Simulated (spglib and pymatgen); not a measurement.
## Na$_{3}$VSO$_{3}$ in R3c

Space group R3c, hexagonal axes (No. 161); a = b = 8.6648 Å, c = 12.3765 Å, α = β = 90.00°, γ = 120.00°

| atom | site | symmetry | x | y | z |
|---|---|---|---|---|---|
| Na | 18b | 1 | 0.3612 | 0.0260 | 0.2326 |
| V | 6a | 3. | 0.0000 | 0.0000 | 0.1816 |
| S | 6a | 3. | 0.0000 | 0.0000 | 0.4999 |
| O | 18b | 1 | 0.1911 | 0.1877 | 0.2250 |

Task: List all atoms of the conventional cell.

Result: 48 atoms, in fractional coordinates:

```json
[
 {"atom": "Na", "x": "0.0279", "y": "0.3593", "z": "0.5659"},
 {"atom": "Na", "x": "0.0279", "y": "0.6685", "z": "0.0659"},
 {"atom": "Na", "x": "0.3073", "y": "0.0019", "z": "0.8993"},
 {"atom": "Na", "x": "0.3073", "y": "0.3055", "z": "0.3993"},
 {"atom": "Na", "x": "0.3315", "y": "0.3593", "z": "0.0659"},
 {"atom": "Na", "x": "0.3315", "y": "0.9721", "z": "0.5659"},
 {"atom": "Na", "x": "0.3612", "y": "0.0260", "z": "0.2326"},
 {"atom": "Na", "x": "0.3612", "y": "0.3352", "z": "0.7326"},
 {"atom": "Na", "x": "0.6407", "y": "0.6685", "z": "0.5659"},
 {"atom": "Na", "x": "0.6407", "y": "0.9721", "z": "0.0659"},
 {"atom": "Na", "x": "0.6648", "y": "0.0260", "z": "0.7326"},
 {"atom": "Na", "x": "0.6648", "y": "0.6388", "z": "0.2326"},
 {"atom": "Na", "x": "0.6945", "y": "0.0019", "z": "0.3993"},
 {"atom": "Na", "x": "0.6945", "y": "0.6927", "z": "0.8993"},
 {"atom": "Na", "x": "0.9740", "y": "0.3352", "z": "0.2326"},
 {"atom": "Na", "x": "0.9740", "y": "0.6388", "z": "0.7326"},
 {"atom": "Na", "x": "0.9981", "y": "0.3055", "z": "0.8993"},
 {"atom": "Na", "x": "0.9981", "y": "0.6927", "z": "0.3993"},
 {"atom": "V", "x": "0.0000", "y": "0.0000", "z": "0.1816"},
 {"atom": "V", "x": "0.0000", "y": "0.0000", "z": "0.6816"},
 {"atom": "V", "x": "0.3333", "y": "0.6667", "z": "0.3483"},
 {"atom": "V", "x": "0.3333", "y": "0.6667", "z": "0.8483"},
 {"atom": "V", "x": "0.6667", "y": "0.3333", "z": "0.0149"},
 {"atom": "V", "x": "0.6667", "y": "0.3333", "z": "0.5149"},
 {"atom": "S", "x": "0.0000", "y": "0.0000", "z": "0.4999"},
 {"atom": "S", "x": "0.0000", "y": "0.0000", "z": "0.9999"},
 {"atom": "S", "x": "0.3333", "y": "0.6667", "z": "0.1666"},
 {"atom": "S", "x": "0.3333", "y": "0.6667", "z": "0.6666"},
 {"atom": "S", "x": "0.6667", "y": "0.3333", "z": "0.3332"},
 {"atom": "S", "x": "0.6667", "y": "0.3333", "z": "0.8332"},
 {"atom": "O", "x": "0.1456", "y": "0.4756", "z": "0.3917"},
 {"atom": "O", "x": "0.1456", "y": "0.6701", "z": "0.8917"},
 {"atom": "O", "x": "0.1911", "y": "0.0034", "z": "0.7250"},
 {"atom": "O", "x": "0.1911", "y": "0.1877", "z": "0.2250"},
 {"atom": "O", "x": "0.3299", "y": "0.4756", "z": "0.8917"},
 {"atom": "O", "x": "0.3299", "y": "0.8544", "z": "0.3917"},
 {"atom": "O", "x": "0.4790", "y": "0.1422", "z": "0.0583"},
 {"atom": "O", "x": "0.4790", "y": "0.3367", "z": "0.5583"},
 {"atom": "O", "x": "0.5244", "y": "0.6701", "z": "0.3917"},
 {"atom": "O", "x": "0.5244", "y": "0.8544", "z": "0.8917"},
 {"atom": "O", "x": "0.6633", "y": "0.1422", "z": "0.5583"},
 {"atom": "O", "x": "0.6633", "y": "0.5210", "z": "0.0583"},
 {"atom": "O", "x": "0.8123", "y": "0.0034", "z": "0.2250"},
 {"atom": "O", "x": "0.8123", "y": "0.8089", "z": "0.7250"},
 {"atom": "O", "x": "0.8578", "y": "0.3367", "z": "0.0583"},
 {"atom": "O", "x": "0.8578", "y": "0.5210", "z": "0.5583"},
 {"atom": "O", "x": "0.9966", "y": "0.1877", "z": "0.7250"},
 {"atom": "O", "x": "0.9966", "y": "0.8089", "z": "0.2250"}
]
```

The structure is the DFT-relaxed one (GGA, GGA+U or r2SCAN) of Materials Project entry mp-559500. (spglib and pymatgen; tolerance 0.01 Å.)
